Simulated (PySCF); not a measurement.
Gas-phase reaction: 2 MoO3 + H2 + Cl2 = MoO2Cl2 + MoO2(OH)2

Computed with PySCF (xtb for GFN2) and rigid-rotor harmonic-oscillator thermochemistry at 1 bar. † marks an energy on the PBE0/def2-TZVP geometry and frequencies; other levels use their own. MP2 and CCSD(T) freeze the core. All species are closed-shell singlets. B3LYP is the form with VWN-RPA correlation. Mo: scalar-relativistic def2 core potential, no spin-orbit coupling. MP2 isn't extrapolated to the basis-set limit. CCSD(T) isn't extrapolated to the basis-set limit. Strong static correlation: MoO3. Warning, large T1 diagnostic: MoO2(OH)2, MoO2Cl2, MoO3 (CCSD(T)/def2-SVP†, CCSD(T)/def2-TZVPP†). Warning, point group unlike the PBE0 one: MoO2(OH)2 (GFN2-xTB).

| level | ΔH°(298 K), kJ |
|---|---|
| B3LYP/def2-TZVP† | [?] |
| CCSD(T)/def2-SVP† | -821 |
| CCSD(T)/def2-TZVPP† | -812 |
| GFN2-xTB | [?] |
| HF/def2-TZVP† | -898 |
| M06-2X/def2-TZVP† | [?] |
| MP2/def2-SVP† | -803 |
| MP2/def2-TZVPP† | [?] |
| PBE0/def2-TZVP | -822 |

Q: Some entries are withheld; supply them.

A: 
- B3LYP/def2-TZVP†, ΔH°(298 K), kJ: -790
- GFN2-xTB, ΔH°(298 K), kJ: -962
- M06-2X/def2-TZVP†, ΔH°(298 K), kJ: -843
- MP2/def2-TZVPP†, ΔH°(298 K), kJ: -791
